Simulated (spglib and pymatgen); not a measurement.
Total pair distribution g(r) of the ideal crystal, all pairs weighted alike, broadened by a Gaussian of σ = 0.08 Å:

| r (Å) | g(r) |
|---|---|
| 2.5 | 0.00 |
| 2.6 | 0.04 |
| 2.7 | 0.45 |
| 2.8 | 1.60 |
| 2.9 | 2.56 |
| 3.0 | 2.46 |
| 3.1 | 1.35 |
| 3.2 | 0.30 |
| 3.3 | 0.02 |
| 3.4 | 0.02 |
| 3.5 | 0.34 |
| 3.6 | 1.60 |
| 3.7 | 2.93 |
| 3.8 | 3.85 |
| 3.9 | 3.36 |
| 4.0 | 2.34 |
| 4.1 | 1.88 |
| 4.2 | 0.64 |
| 4.3 | 0.11 |
| 4.4 | 0.27 |
| 4.5 | 0.26 |
| 4.6 | 0.05 |
| 4.7 | 0.00 |
| 4.8 | 0.00 |
| 4.9 | 0.00 |
| 5.0 | 0.06 |
| 5.1 | 0.35 |
| 5.2 | 0.66 |
| 5.3 | 1.10 |
| 5.4 | 1.46 |
| 5.5 | 1.66 |
| 5.6 | 1.64 |
| 5.7 | 1.51 |
| 5.8 | 0.90 |
| 5.9 | 0.37 |
| 6.0 | 0.76 |

Problem. Pick the candidate that matches the pair distribution.
A) La3Ir, Pnma (No. 62), a = 7.3900 Å, b = 10.2425 Å, c = 6.7258 Å, α = β = γ = 90.00°
B) LaIr3, R-3m, hexagonal axes (No. 166), a = b = 5.3932 Å, c = 26.5830 Å, α = β = 90.00°, γ = 120.00°
C) LaRh, Cmcm (No. 63), a = 3.9652 Å, b = 11.4845 Å, c = 4.1476 Å, α = β = γ = 90.00°
D) LaIr2, Fd-3m, origin choice 1 (No. 227), a = b = c = 7.7095 Å, α = β = γ = 90.00°

Solution. A, La3Ir, Pnma (No. 62), a = 7.3900 Å, b = 10.2425 Å, c = 6.7258 Å, α = β = γ = 90.00°

Other candidates: LaRh, DFT-relaxed, Materials Project mp-1002107; LaIr3, DFT-relaxed, Materials Project mp-1102848; LaIr2, DFT-relaxed, Materials Project mp-1463.

Coordinates from mp-1188506 of the Materials Project (computed, not measured). (spglib and pymatgen; tolerance 0.01 Å.)
